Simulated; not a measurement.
# One base run on a sheet of GaP (2 atoms in the cell) and variants with one or two settings moved

```
CELL_PARAMETERS angstrom
      3.73493     0.00000     0.00000
     -1.86746     3.23454     0.00000
      0.00000     0.00000    14.00000
ATOMIC_POSITIONS crystal
  Ga 0.66667 0.33333 0.50000
  P  0.33333 0.66667 0.50000
```

Base run A: PBEsol, harder PAW files (source: dft) made with PBE run with an electronic-structure code, self-consistent single point.

Its settings: basis.ecutwfc = 1020 eV; kpoints.mp_grid.grid = 10 10 1; hamiltonian.xc = pbesol; hamiltonian.pseudopotentials = {kind: paw, source: dft}; scf.occupations.method = cold; scf.occupations.width = 0.1 eV.

The starting cell was generated: these elements placed on a structure prototype, without a prior relaxation; it need not be a known phase or ordering of this composition. Another mesh or the band path of this cell gives a smaller gap, so this value is not converged in the mesh.

ΔF is the free energy per atom less that of run A. A dash stands where there is no value to compare (another energy zero or no entropy term, no result, no spin, no clean gap, or a mesh too coarse for one). Total energies depend on the potentials, the functional and any Hubbard or dispersion term, so they are compared only between runs that share all of them.

Run A gave: gap on the mesh (eV) 2.437; k-points 14; valence electrons 26.

Runs:
- B: scf.occupations.width: 0.1 eV → 0.8 eV; width narrowed by the program to 0.3230 eV
- C: 2 x 1 x 1 supercell, mesh divided to match; kpoints.mp_grid.grid: 10 10 1 → 5 10 1
- D: kpoints.mp_grid.grid: 10 10 1 → 8 8 1; hamiltonian.xc: pbesol → pbe [PBE]
- E: kpoints.mp_grid.grid: 10 10 1 → 6 6 1
- F: scf.convergence.dr2_threshold: default (1e-07 eV) → 0.1 eV
- G: basis.precision: default → f64
- H: scf.mixing.algorithm: default (the program chose MSR1) → anderson; scf.mixing.beta: default → 0.5
- I: scf.mixing.preconditioner: default (the program chose Resta) → kerker; scf.mixing.q_tf: default → 0.2
- J: scf.mixing.algorithm: default (the program chose MSR1) → msr1

**Question.** What does run F change against A?

**Answer.** The free energy goes up by 4.8 meV/atom and the gap on the mesh goes from 2.437 to 2.409 eV.

**Question.** What does run E change against A?

**Answer.** The free energy goes up by 4.9 meV/atom and the gap on the mesh goes from 2.437 to 2.342 eV.

```csv
run,ΔF (meV/atom),gap on the mesh (eV),k-points,valence electrons
A,0.00,2.437,14,26
B,0.00,2.437,14,26
C,0.00,2.437,18,52
D,–,2.536,10,26
E,4.9,2.342,7,26
F,4.8,2.409,14,26
G,0.00,2.437,14,26
H,0.00,2.437,14,26
I,0.00,2.437,14,26
J,0.00,2.437,14,26
```

Keys are those of the program.
